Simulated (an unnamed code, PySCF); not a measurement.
C₂HO₂, doublet, at a GFN2-xTB geometry. Base run: CASSCF(3,3)/cc-pVDZ (PySCF).

Here is a job for PySCF.
```python
from pyscf import gto, scf, mcscf
import numpy

mol = gto.M(
    atom='''
C     0.300152    0.576543   -0.003210
C    -0.046163   -0.740994    0.010741
O     0.816619    1.615152   -0.009464
O    -1.123076   -1.330311   -0.000981
H     0.927721   -1.292015    0.038371
''',
    basis='cc-pvdz',
    charge=0,
    spin=1,
    verbose=4,
)

mf = scf.ROHF(mol)
mf.kernel()
mc = mcscf.CASSCF(mf, 3, 3)
mc.fix_spin_(ss=0.75)
mc.kernel()
occ = numpy.linalg.eigvalsh(mc.fcisolver.make_rdm1(mc.ci, mc.ncas, mc.nelecas))[::-1]
ss = mc.fcisolver.spin_square(mc.ci, mc.ncas, mc.nelecas)[0]
print('natural occupations', occ.round(4), ' <S^2>', round(ss, 4))
```

Programs used: unnamed code, PySCF; a row that names a program was run with it.

Variants of this job, named by their change:

```tsv
change	ΔE vs base (kcal/mol)	natural occupations	<S^2> of the state
base	0.000	1.99 1.00 0.01	0.75
correction = SC-NEVPT2	-374.6	1.99 1.00 0.01	0.75
active space = 7 electrons, 5 orbitals	-16.13	2.00 1.99 1.94 1.01 0.06	0.75
active space = 7 electrons, 9 orbitals	-60.13	1.97 1.95 1.94 1.00 0.06 0.05 0.02 0.00 0.00	0.75
orbitals = fixed (CASCI); correction = SC-NEVPT2	-380.1	2.00 1.00 0.00	0.75
state_average = 2 states	2.90	-	-
orbitals = fixed (CASCI)	9.93	2.00 1.00 0.00	0.75
active space = 9 electrons, 9 orbitals	-75.3	1.98 1.98 1.96 1.94 1.01 0.06 0.04 0.02 0.02	0.75
solver = newton	-0.034	1.98 1.00 0.02	0.75
code = unnamed	-10.49	-	-
fix_spin_ = off	0.000	1.99 1.00 0.01	0.75
```

Active orbitals are taken around the Fermi level unless the row says otherwise; CASSCF can end in different local minima, and two programs can end on different orbitals. State-averaged rows give the lowest state.

Open shells are given as the SCF converged; they aren't shown to be the lowest states, and a large step between rows can be another state.
